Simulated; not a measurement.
## Functionals side by side, with their cost (level): GaMo3 (P1, 8 atoms in the cell)

Cell: a = 4.9453 Å, b = 4.9453 Å, c = 4.9453 Å, α = 90.00°, β = 90.00°, γ = 90.00°.

Program: an electronic-structure code, PAW files made with PBE; each row names its functional.

Base settings: basis.ecutwfc = 30.9 Ry; kpoints.mp_grid.grid = 6 6 6; hamiltonian.xc = lda; hamiltonian.pseudopotentials = {kind: paw} (the program's default PAW files); scf.occupations.method = gaussian; scf.occupations.width = 0.0073 Ry.

Differences are taken from r2SCAN (basis.ecutwfc: 30.9 Ry → 36.7 Ry), a reference of convenience: it is no measurement, and no ranking of the functionals follows. Where a row names another cutoff or potentials, its difference holds that change too.

Core times come from one kind of shared machine and are given to one figure; runs under 30 s give none.

The starting cell comes from a database of computed structures (which also holds hypothetical and non-ambient phases and stackings), without a prior relaxation at this level. Its atoms were displaced at random from the sites of space group no. 223. Spin polarisation is off. In the base run, with a pressure of about -9 GPa the cell is away from its equilibrium volume at this level. In the base run, forces exceed 1 eV/Å. The program's pressure includes its estimate of the finite-basis (Pulay) stress.

```tsv
level	pressure less reference (GPa)	largest difference in the force on any atom (eV/Å)	core time / reference (rough)
LDA (PW92)	-8.79	0.085	0.5
PBEsol	-4.03	0.040	0.5
BLYP	12.73	0.096	0.5
r2SCAN (basis.ecutwfc: 30.9 Ry → 36.7 Ry)	0.00	0.000	1
```

Left out of this page: 2 runs of the series held back from this collection.

Keys are those of the program.
